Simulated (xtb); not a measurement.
Input file for xtb: GFN2-xTB on C2H8BN (SMILES BN(C)C), a point of a torsion scan.

```
$ xtb mol.xyz --gfn 2 --sp --chrg 0 --uhf 0
12

B     -0.84134112     1.22226509     0.58342799
N     -0.30234388     0.12941718    -0.05861305
C      0.54918984    -0.84942247     0.57735446
C     -0.51719423    -0.18254590    -1.45300595
H     -1.52205297     1.96250496    -0.01818030
H     -0.60937479     1.39176567     1.71951573
H      0.10059699    -1.84696247     0.51792801
H      0.69432614    -0.59172713     1.62257252
H      1.52622420    -0.88886328     0.08373063
H     -1.15922264     0.56732547    -1.90634266
H      0.43518462    -0.20648029    -1.99356871
H     -0.99040876    -1.16465308    -1.55958310
```

The log:

```
[...]
           -------------------------------------------------
          |                Calculation Setup                |
           -------------------------------------------------



           -------------------------------------------------
          |                 G F N 2 - x T B                 |
           -------------------------------------------------

        Reference                      10.1021/acs.jctc.8b01176
      * Hamiltonian:
        H0-scaling (s, p, d)           1.850000    2.230000    2.230000
        zeta-weighting                 0.500000
      * Dispersion:
        s8                             2.700000
        a1                             0.520000
        a2                             5.000000
        s9                             5.000000
      * Repulsion:
        kExp                           1.500000    1.000000
        rExp                           1.000000
      * Coulomb:
        alpha                          2.000000
        third order                    shell-resolved
        anisotropic                    true
        a3                             3.000000
        a5                             4.000000
        cn-shift                       1.200000
        cn-exp                         4.000000
        max-rad                        5.000000


          ...................................................
          :                      SETUP                      :
          :.................................................:
          :  # basis functions                  24          :
          :  # atomic orbitals                  24          :
          :  # shells                           16          :
          :  # electrons                        24          :
          :  max. iterations                   250          :
          :  Hamiltonian                  GFN2-xTB          :
          :  restarted?                      false          :
          :  GBSA solvation                  false          :
          :  PC potential                    false          :
          :  electronic temp.          300.0000000     K    :
          :  accuracy                    1.0000000          :
          :  -> integral cutoff          0.2500000E+02      :
          :  -> integral neglect         0.1000000E-07      :
          :  -> SCF convergence          0.1000000E-05 Eh   :
          :  -> wf. convergence          0.1000000E-03 e    :
          :  Broyden damping             0.4000000          :
          :  net charge                          0          :
          :  unpaired electrons                  0          :
          ...................................................

 iter      E             dE          RMSdq      gap      omega  full diag
   1    -12.6021524 -0.126022E+02  0.656E+00    6.16       0.0  T
   2    -12.7028531 -0.100701E+00  0.428E+00    5.13       1.0  T
   3    -12.7037939 -0.940741E-03  0.213E+00    6.14       1.0  T
   4    -12.7124339 -0.863997E-02  0.754E-01    5.41       1.0  T
   5    -12.7165885 -0.415460E-02  0.310E-01    5.77       1.0  T
   6    -12.7170548 -0.466321E-03  0.791E-02    5.64       1.0  T
   7    -12.7170969 -0.420747E-04  0.197E-02    5.66       1.5  T
   8    -12.7170971 -0.283736E-06  0.157E-02    5.65       1.8  T
   9    -12.7171009 -0.379310E-05  0.129E-03    5.65      22.4  T
  10    -12.7171009  0.208358E-07  0.139E-03    5.66      20.7  T
  11    -12.7171009 -0.305545E-07  0.545E-05    5.66     529.7  T
  12    -12.7171009  0.214602E-10  0.529E-05    5.66     545.7  T

   *** convergence criteria satisfied after 12 iterations ***

         #    Occupation            Energy/Eh            Energy/eV
      -------------------------------------------------------------
         1        2.0000           -0.6380758             -17.3629
       ...           ...                  ...                  ...
         6        2.0000           -0.5169653             -14.0673
         7        2.0000           -0.4761886             -12.9578
         8        2.0000           -0.4660586             -12.6821
         9        2.0000           -0.4590465             -12.4913
        10        2.0000           -0.4294385             -11.6856
        11        2.0000           -0.3976592             -10.8209
        12        2.0000           -0.3790810             -10.3153 (HOMO)
        13                         -0.1712464              -4.6599 (LUMO)
        14                          0.0527113               1.4343
        15                          0.1044046               2.8410
        16                          0.1367855               3.7221
        17                          0.1769291               4.8145
       ...                                ...                  ...
        24                          0.5005631              13.6210
      -------------------------------------------------------------
                  HL-Gap            0.2078346 Eh            5.6555 eV
             Fermi-level           -0.2751637 Eh           -7.4876 eV

 SCC (total)                   0 d,  0 h,  0 min,  0.005 sec
 SCC setup                      ...        0 min,  0.000 sec (  1.702%)
 Dispersion                     ...        0 min,  0.000 sec (  1.118%)
 classical contributions        ...        0 min,  0.000 sec (  0.390%)
 integral evaluation            ...        0 min,  0.001 sec ( 13.954%)
 iterations                     ...        0 min,  0.003 sec ( 50.435%)
 molecular gradient             ...        0 min,  0.002 sec ( 30.201%)
 printout                       ...        0 min,  0.000 sec (  2.035%)

         :::::::::::::::::::::::::::::::::::::::::::::::::::::
         ::                     SUMMARY                     ::
         :::::::::::::::::::::::::::::::::::::::::::::::::::::
         :: total energy             -12.546318327528 Eh    ::
         :: gradient norm              0.000039546800 Eh/a0 ::
         :: HOMO-LUMO gap              5.655466780412 eV    ::
         ::.................................................::
         :: SCC energy               -12.717096141963 Eh    ::
         :: -> isotropic ES            0.025583694419 Eh    ::
         :: -> anisotropic ES          0.007421123999 Eh    ::
         :: -> anisotropic XC          0.008332959044 Eh    ::
         :: -> dispersion             -0.005493063278 Eh    ::
         :: repulsion energy           0.170777814435 Eh    ::
         :: add. restraining           0.000000000000 Eh    ::
         :: total charge              -0.000000000000 e     ::
         :::::::::::::::::::::::::::::::::::::::::::::::::::::

           -------------------------------------------------
          |                Property Printout                |
           -------------------------------------------------

    * Orbital Energies and Occupations

         #    Occupation            Energy/Eh            Energy/eV
      -------------------------------------------------------------
         1        2.0000           -0.6380758             -17.3629
         2        2.0000           -0.6124271             -16.6650
         3        2.0000           -0.5673141             -15.4374
         4        2.0000           -0.5264849             -14.3264
         5        2.0000           -0.5209901             -14.1769
         6        2.0000           -0.5169653             -14.0673
         7        2.0000           -0.4761886             -12.9578
         8        2.0000           -0.4660586             -12.6821
         9        2.0000           -0.4590465             -12.4913
        10        2.0000           -0.4294385             -11.6856
        11        2.0000           -0.3976592             -10.8209
        12        2.0000           -0.3790810             -10.3153 (HOMO)
        13                         -0.1712464              -4.6599 (LUMO)
        14                          0.0527113               1.4343
        15                          0.1044046               2.8410
        16                          0.1367855               3.7221
        17                          0.1769291               4.8145
        18                          0.1832774               4.9872
        19                          0.2030420               5.5251
        20                          0.2058035               5.6002
        21                          0.2505626               6.8182
        22                          0.3674968              10.0001
        23                          0.4683125              12.7434
        24                          0.5005631              13.6210
      -------------------------------------------------------------
                  HL-Gap            0.2078346 Eh            5.6555 eV
             Fermi-level           -0.2751637 Eh           -7.4876 eV

     #   Z          covCN         q      C6AA      α(0)
     1   5 B        2.730     0.211    18.219     7.150
     2   7 N        2.656    -0.132    23.878     7.257
     3   6 C        3.706    -0.044    21.503     6.629
     4   6 C        3.706    -0.044    21.503     6.629
     5   1 H        0.938    -0.121     6.361     3.943
     6   1 H        0.938    -0.121     6.360     3.943
     7   1 H        0.924     0.036     2.502     2.474
     8   1 H        0.925     0.054     2.275     2.359
     9   1 H        0.924     0.036     2.502     2.474
    10   1 H        0.925     0.054     2.275     2.359
    11   1 H        0.924     0.036     2.502     2.474
    12   1 H        0.924     0.036     2.502     2.474

 Mol. C6AA /au·bohr⁶  :       1072.589155
 Mol. C8AA /au·bohr⁸  :      22336.995395
 Mol. α(0) /au        :         50.163519


Wiberg/Mayer (AO) data.
largest (>0.10) Wiberg bond orders for each atom

 ---------------------------------------------------------------------------
     #   Z sym  total        # sym  WBO       # sym  WBO       # sym  WBO
 ---------------------------------------------------------------------------
     1   5 B    3.449 --     2 N    1.446     6 H    0.966     5 H    0.966
     2   7 N    3.501 --     1 B    1.446     3 C    1.017     4 C    1.017
     3   6 C    3.983 --     2 N    1.017     8 H    0.983     9 H    0.976
                             7 H    0.976
     4   6 C    3.983 --     2 N    1.017    10 H    0.983    11 H    0.976
                            12 H    0.976
     5   1 H    0.985 --     1 B    0.966
     6   1 H    0.985 --     1 B    0.966
     7   1 H    0.999 --     3 C    0.976
     8   1 H    0.997 --     3 C    0.983
     9   1 H    0.999 --     3 C    0.976
    10   1 H    0.997 --     4 C    0.983
    11   1 H    0.999 --     4 C    0.976
    12   1 H    0.999 --     4 C    0.976
 ---------------------------------------------------------------------------

Topologies differ in total number of bonds
Writing topology from bond orders to xtbtopo.mol

molecular dipole:
                 x           y           z       tot (Debye)
 q only:        0.252      -0.512      -0.301
   full:        0.327      -0.662      -0.389       2.121
molecular quadrupole (traceless):
                xx          xy          yy          xz          yz          zz
 q only:        0.040       1.045      -1.004       0.971      -1.024       0.964
  q+dip:        0.022       1.282      -1.166       1.134      -1.172       1.144
   full:        0.425       1.842      -1.222       0.885      -1.346       0.797


           -------------------------------------------------
          | TOTAL ENERGY              -12.546318327528 Eh   |
          | GRADIENT NORM               0.000039546800 Eh/α |
          | HOMO-LUMO GAP               5.655466780412 eV   |
           -------------------------------------------------

------------------------------------------------------------------------
------------------------------------------------------------------------
Note: The following floating-point exceptions are signalling: IEEE_UNDERFLOW_FLAG IEEE_DENORMAL
normal termination of xtb
 total:
 SCF:
```

The run finished.

Cost: roughly 0.03 core-seconds.
